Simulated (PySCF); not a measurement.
C3H3BO3, SMILES C=C1OB(O)C1=O. Geometry: PBE0-D3(BJ)/def2-SVP. The structure was generated by enumeration, and PubChem lists no compound with its InChIKey, so it may never have been made. Other conformers were not sampled.

Method: PBE0-D3(BJ)/def2-SVP run with PySCF.

Harmonic wavenumbers (cm⁻¹): 111, 248, 259, 295, 430, 526, 574, 599, 727, 737, 794, 892, 917, 923, 965, 1164, 1269, 1379, 1562, 1778, 1928, 3188, 3302, 3926. Rotational constants (GHz): 4.425, 2.470, 1.585; symmetry number 1.

Task: Work out the zero-point energy and the ideal-gas rigid-rotor harmonic-oscillator thermochemistry at 298.15 K and 1 atm.

Result: ZPE = ½ Σ hcν = ½ × 28495 cm⁻¹ = 170.44 kJ/mol. H − E(el) = 189.41 kJ/mol. Entropy in J/(mol K): translation 165.91, rotation 114.30, vibration 49.69, total 329.91. G − E(el) = 91.05 kJ/mol. Cp = 102.45 J/(mol K). Modes under 150 cm⁻¹ make the vibrational entropy uncertain.
